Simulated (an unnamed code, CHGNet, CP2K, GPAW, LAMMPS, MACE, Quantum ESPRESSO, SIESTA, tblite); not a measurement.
# Running liquid 68SiO2-16Al2O3-8K2O-8MgO (mol %) at 2500 K (81 atoms) with GPAW, part 2 of 2

How do the settings of GPAW change the result for liquid 68SiO2-16Al2O3-8K2O-8MgO (mol %) at 2500 K (81 atoms)? A plane-wave run serves as the yardstick.

Program: GPAW 26.7.0; the method stands at each step. Banners, paths, timers and routine set-up lines are dropped from the logs unmarked, and long logs keep their key lines alone; longer cuts are marked.

So far. Step 3 (RPBE, LCAO dzp, h 0.18 Å): Against the first run (12 %), the force difference from the reference is 14 %; the model has changed, so this is no error of the program alone. Step 4 (PBE, LCAO sz(dzp), h 0.18 Å): Against the first run (12 %), the force difference from the reference is 36 %, with 348 basis functions against 1089: the smaller basis costs accuracy.

### Step 5. PBE, LCAO dzp, h 0.18 Å, other mixer settings

Method: Kohn-Sham DFT, PBE, PAW, atomic orbitals (dzp).

run.py

```python
import numpy as np
from ase.io import read
from gpaw import GPAW, FermiDirac, Mixer
from ase.parallel import parprint as print

atoms = read("structure.xyz")
atoms.calc = GPAW(
    mode="lcao",
    basis="dzp",
    h=0.18,
    xc="PBE",
    kpts={"size": (1, 1, 1), "gamma": True},
    occupations=FermiDirac(0.05),
    mixer=Mixer(0.1, 5, 50),
    maxiter=200,
    symmetry={"point_group": False},
    txt="gpaw.txt",
)
energy = atoms.get_potential_energy(force_consistent=True)
forces = atoms.get_forces()
print(f"energy {energy:.6f} eV")
print("forces (eV/A)")
for i, (a, f) in enumerate(zip(atoms, forces)):
    print(f"{i:4d} {a.symbol:2s} {f[0]:10.5f} {f[1]:10.5f} {f[2]:10.5f}")
print(f"Fermi level {atoms.calc.get_fermi_level():.4f} eV")
for k in range(len(atoms.calc.get_ibz_k_points())):
    for s in range(atoms.calc.get_number_of_spins()):
        e = atoms.calc.get_eigenvalues(kpt=k, spin=s)
        n = np.searchsorted(e, atoms.calc.get_fermi_level())
        print(f"k {k} spin {s} levels about the Fermi level:", np.round(e[max(n - 6, 0):n], 4).tolist(), "|", np.round(e[n:n + 6], 4).tolist())
```

structure.xyz

```xyz
81
Lattice="10.24123 0.00000 0.00000 0.00000 10.24123 0.00000 0.00000 0.00000 10.24123" Properties=species:S:1:pos:R:3 pbc="T T T"
[... 81 atom lines left out: the same atoms as in the first run ...]
```

The run is started by

```
OMP_NUM_THREADS=1 mpirun -np 2 gpaw python run.py > output.txt
```

The program printed:

```text
energy -519.959485 eV
forces (eV/A)
   0 Si    4.08000   -0.49467    0.12286
   1 Si    0.46392   -5.88938    5.44018
   2 Si   -4.38443    0.42269    4.23447
   3 Si   -3.33574   -0.56048   -1.07556
   4 Si   -0.77571    3.24291   -8.19861
   5 Si    6.79140   -5.61205    4.97792
[...]
78 O    -4.86943   -2.80502   -1.70674
  79 O    -1.21016    1.02194   -0.19632
  80 O    -4.87270   -6.69357    5.04824
Fermi level 4.9692 eV
k 0 spin 0 levels about the Fermi level: [3.054, 3.2352, 3.3973, 3.5871, 3.8809, 4.264] | [5.6745, 6.8562, 6.9928, 7.1797, 7.3965, 7.7372]
```

gpaw.txt:

```text
Input parameters:
  mode=LCAO(),
  basis={'default': 'dzp'},
  h=0.18,
  kpts=MonkhorstPack(size=(1, 1, 1), gamma=True),
  maxiter=200,
[... lines left out ...]
  occupations=Occupations(name='fermi-dirac', width=0.05, fixmagmom=False),
[... lines left out ...]
  Fermi-Dirac:
[... lines left out ...]
convergence criteria:
- Maximum [total energy] change in last 3 cyles: 0.0005 eV / valence electron
[... lines left out ...]
Converged in 14 steps
[... lines left out ...]
  Free energy:    -519.959485
[... lines left out ...]
Fermi level: 4.969
[... lines left out ...]
|        ... |               |           |
|        216 |         2.753 |     2.000 |
|        217 |         2.909 |     2.000 |
[...]
|        231 |         8.056 |     0.000 |
|        ... |               |           |
|        272 |        11.576 |     0.000 |
Gap: 1.410 eV
Transition (v -> c):
  (s=0, k=0, n=223, [0.00, 0.00, 0.00]) -> (s=0, k=0, n=224, [0.00, 0.00, 0.00])
No difference between direct/indirect transitions
```

Numbers from this run, and their distance from the reference:

* r.m.s. force component: 3.839 eV/Å
* r.m.s. difference of force components: 415.5 meV/Å
* longest difference of force vectors: 1719 meV/Å
* force difference over r.m.s. force: 11.72 %
* slope of forces against the reference's: 1.079
* correlation of force components: 0.9968
* gap (highest filled to lowest empty level): 1.411 eV
* gap difference: -0.1932 eV
* energy less the same-level run's: 0 meV/atom
* r.m.s. force difference from the same-level run: 0.891 meV/Å

Against the first run (12 %), the force difference from the reference is 12 % (14 SCF steps against 10): another solver or mixer reaches the same state.

The forces add up to 0.54 eV/Å instead of zero, usually a sign of too coarse a grid.

### Step 6. Side by side

Differences are against the plane-wave reference, forces as r.m.s. over components; share is that over the reference's r.m.s. force, slope the least-squares factor from reference forces to these. Total energies of different programs have different zeros and aren't compared.

| run | Δ force, r.m.s. (meV/Å) | share (%) | slope | Δ gap (eV) | cores |
| --- | --- | --- | --- | --- | --- |
| reference | - | - | - | - | 4 |
| GPAW PBE, LCAO dzp, h 0.18 Å | 415 | 11.7 | 1.079 | -0.192 | 1 |
| GPAW RPBE, LCAO dzp, h 0.18 Å | 485 | 13.7 | 1.095 | -0.095 | 1 |
| GPAW PBE, LCAO sz(dzp), h 0.18 Å (coarse) | 1285 | 36.3 | 1.162 | -0.771 | 1 |
| GPAW PBE, LCAO dzp, h 0.18 Å, other mixer settings | 416 | 11.7 | 1.079 | -0.193 | 2 |

Rows marked coarse were listed beforehand as settings not expected to be converged; some can still land near the reference.

Within one program, basis, potentials and functional, energies share a zero. Each run against its twin at the usual cutoff or grid and solver:

| run | twin | Δ energy (meV/atom) | Δ force, r.m.s. (meV/Å) |
| --- | --- | --- | --- |
| GPAW PBE, LCAO dzp, h 0.18 Å, other mixer settings | LCAO dzp, h 0.18 Å | 0 | 0.891 |

### Step 7. What came out

```
nearest in forces : a tie at 12 % of 2 runs: GPAW PBE, LCAO dzp, h 0.18 Å; GPAW PBE, LCAO dzp, h 0.18 Å, other mixer settings
```

In words: The PBE runs in local orbitals, coarse settings apart, differ by 12 % in each run; basis, grid and potentials can all enter. Rows with another functional or a dispersion term differ by 14 % (GPAW RPBE, LCAO dzp, h 0.18 Å), which mixes the change of model with differences of basis and potentials. Runs with settings chosen to be coarse differ by 36 % (GPAW PBE, LCAO sz(dzp), h 0.18 Å), their programs' other errors included. Of the electronic-structure runs, GPAW PBE, LCAO dzp, h 0.18 Å is among the nearest, at 12 %. GPAW PBE, LCAO sz(dzp), h 0.18 Å stiffens the forces by a factor of 1.16 while following their directions (correlation 0.963); the slopes of the 4 GPAW runs lie between 1.08 and 1.16. At the same functional, gaps differ from the reference's 1.60 eV by between -0.77 and -0.19 eV. The potentials hold different valence shells: 432 electrons in the reference, 448 in GPAW; this bears on differences. The frame stands for 2500 K, but pressures are static and levels are smeared at 580 K. The network of bonds at the start is that of the classical potential that made the cell, and needn't be the one that DFT or experiment would give. The reference's stress is far from hydrostatic: its diagonal is 14.1, 5.0, 10.0 GPa, compression counted positive. The electronic-structure runs sample only Γ, in a cell whose shortest periodic width is 10 Å.

[Also dropped from logs without a mark: logging warnings of Python, and SIESTA's first energy breakdown and zero terms.]

[Logs are printed without paths, hosts, clocks, repeated set-up lines and the standing remarks that a program may print on its own settings, such as how far it seeks lower states.]

[Hosts, paths, dates, database ids (printed as entryN), source tags and the programs' standing remarks are cut or masked in the printed files.]

[This study's Quantum ESPRESSO runs used version 7.5.]
